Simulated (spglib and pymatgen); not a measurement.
# CsYbF3 in Pm-3m

Space group Pm-3m (No. 221); a = 4.5088 Å, b = 4.5088 Å, c = 4.5088 Å, α = 90.00°, β = 90.00°, γ = 90.00°

```csv
atom,site,symmetry,x,y,z
Cs,1a,m-3m,0.0000,0.0000,0.0000
Yb,1b,m-3m,0.5000,0.5000,0.5000
F,3c,4/mm.m,0.0000,0.5000,0.5000
```

Task: Expand the sites to the full conventional cell.

Result: 5 atoms, in fractional coordinates:

```
atom       x       y       z
----  ------  ------  ------
Cs    0.0000  0.0000  0.0000
Yb    0.5000  0.5000  0.5000
F     0.0000  0.5000  0.5000
F     0.5000  0.0000  0.5000
F     0.5000  0.5000  0.0000
```

Structure: Materials Project mp-8398, relaxed with DFT. Analysis: spglib and pymatgen, 0.01 Å.
